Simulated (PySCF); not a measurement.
Gas-phase reaction: 4 FO → 2 F2O + O2

Energies from PySCF, thermal terms from the rigid-rotor harmonic-oscillator model, ideal gas at 1 bar. Table values come from the NASA 1993 polynomials. † marks an energy on the PBE0/def2-TZVP geometry and frequencies. MP2 and CCSD(T) freeze the core. Open shells (unrestricted): FO (multiplicity 2), O2 (multiplicity 3); the rest are closed-shell singlets. Spin-orbit splitting is ignored; it lowers the true energy and changes the entropy of FO. B3LYP is the form with VWN-RPA correlation. MP2 isn't extrapolated to the basis-set limit. CCSD(T) isn't extrapolated to the basis-set limit. The table's entry may be an old estimate for FO, F2O (not checked at source).

| level | ΔH°(298 K), kJ |
|---|---|
| table | -386.1 |
| B3LYP/def2-TZVP† | ___ |
| CCSD(T)/def2-SVP† | -358.4 |
| CCSD(T)/def2-TZVPP† | -380.8 |
| HF/def2-TZVP† | -68.2 |
| M06-2X/def2-TZVP† | ___ |
| MP2/def2-SVP† | -447.2 |
| MP2/def2-TZVPP† | -474.8 |
| PBE/def2-TZVP† | ___ |
| PBE0/def2-SVP† | -369.4 |
| r2SCAN/def2-TZVP† | -389.9 |
| ωB97M-V/def2-TZVP† | ___ |

Q: Fill in the missing entries.

A: 
- B3LYP/def2-TZVP†, ΔH°(298 K), kJ: -362.1
- M06-2X/def2-TZVP†, ΔH°(298 K), kJ: -394.4
- PBE/def2-TZVP†, ΔH°(298 K), kJ: -417.0
- ωB97M-V/def2-TZVP†, ΔH°(298 K), kJ: -383.9
